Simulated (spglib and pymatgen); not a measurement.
**LiH₆NO₆: a form to analyse**

```
CELL_PARAMETERS angstrom
      3.46956    -6.34282     0.00000
      3.46956     6.34282     0.00000
      0.00000     0.00000     6.06861
ATOMIC_POSITIONS crystal
  Li 0.00000 0.00000 0.50000
  Li 0.00000 0.00000 0.00000
  H  0.31930 0.68070 0.62060
  H  0.68070 0.31930 0.37940
  H  0.68070 0.31930 0.12060
  H  0.31930 0.68070 0.87940
  H  0.36980 0.20100 0.75000
  H  0.63020 0.79900 0.25000
  H  0.20100 0.36980 0.25000
  H  0.79900 0.63020 0.75000
  H  0.26690 0.34310 0.75000
  H  0.73310 0.65690 0.25000
  H  0.34310 0.26690 0.25000
  H  0.65690 0.73310 0.75000
  N  0.77990 0.22010 0.75000
  N  0.22010 0.77990 0.25000
  O  0.82780 0.17220 0.56790
  O  0.17220 0.82780 0.43210
  O  0.17220 0.82780 0.06790
  O  0.82780 0.17220 0.93210
  O  0.77190 0.81090 0.25000
  O  0.22810 0.18910 0.75000
  O  0.81090 0.77190 0.75000
  O  0.18910 0.22810 0.25000
  O  0.32140 0.67860 0.25000
  O  0.67860 0.32140 0.75000
  O  0.63400 0.36600 0.25000
  O  0.36600 0.63400 0.75000
```

Task: Convert this structure to an XYZ file.

Result: 
```xyz
28
Lattice="3.4696 -6.3428 0.0000 3.4696 6.3428 0.0000 0.0000 0.0000 6.0686" Properties=species:S:1:pos:R:3 pbc="T T T"
Li     0.0000     0.0000     3.0343
Li     0.0000     0.0000     0.0000
H      3.4696     2.2923     3.7662
H      3.4696    -2.2923     2.3024
H      3.4696    -2.2923     0.7319
H      3.4696     2.2923     5.3367
H      1.9804    -1.0707     4.5515
H      4.9587     1.0707     1.5172
H      1.9804     1.0707     1.5172
H      4.9587    -1.0707     4.5515
H      2.1164     0.4833     4.5515
H      4.8227    -0.4833     1.5172
H      2.1164    -0.4833     1.5172
H      4.8227     0.4833     4.5515
N      3.4696    -3.5507     4.5515
N      3.4696     3.5507     1.5172
O      3.4696    -4.1584     3.4464
O      3.4696     4.1584     2.6222
O      3.4696     4.1584     0.4121
O      3.4696    -4.1584     5.6566
O      5.4916     0.2474     1.5172
O      1.4475    -0.2474     4.5515
O      5.4916    -0.2474     4.5515
O      1.4475     0.2474     1.5172
O      3.4696     2.2657     1.5172
O      3.4696    -2.2657     4.5515
O      3.4696    -1.6999     1.5172
O      3.4696     1.6999     4.5515
```

The structure is the DFT-relaxed one (GGA, GGA+U or r2SCAN) of Materials Project entry mp-23906. Analysis: spglib and pymatgen, 0.01 Å.
